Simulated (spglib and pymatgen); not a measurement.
```
CELL_PARAMETERS angstrom
      4.02785     0.00000     0.00000
      0.00000     4.02785     0.00000
      0.00000     0.00000     7.10059
ATOMIC_POSITIONS crystal
  In 0.50000 0.50000 0.00000
  As 0.00000 0.00000 0.50000
  Pt 0.00000 0.50000 0.28575
  Pt 0.00000 0.50000 0.71425
  Pt 0.50000 0.00000 0.28575
  Pt 0.50000 0.00000 0.71425
  Pt 0.00000 0.00000 0.00000
```

Q: Give it as an XYZ file.

A: 
```xyz
7
Lattice="4.0278 0.0000 0.0000 0.0000 4.0278 0.0000 0.0000 0.0000 7.1006" Properties=species:S:1:pos:R:3 pbc="T T T"
In     2.0139     2.0139     0.0000
As     0.0000     0.0000     3.5503
Pt     0.0000     2.0139     2.0290
Pt     0.0000     2.0139     5.0716
Pt     2.0139     0.0000     2.0290
Pt     2.0139     0.0000     5.0716
Pt     0.0000     0.0000     0.0000
```

Coordinates from mp-1025212 of the Materials Project (computed, not measured). Analysis: spglib and pymatgen, 0.01 Å.
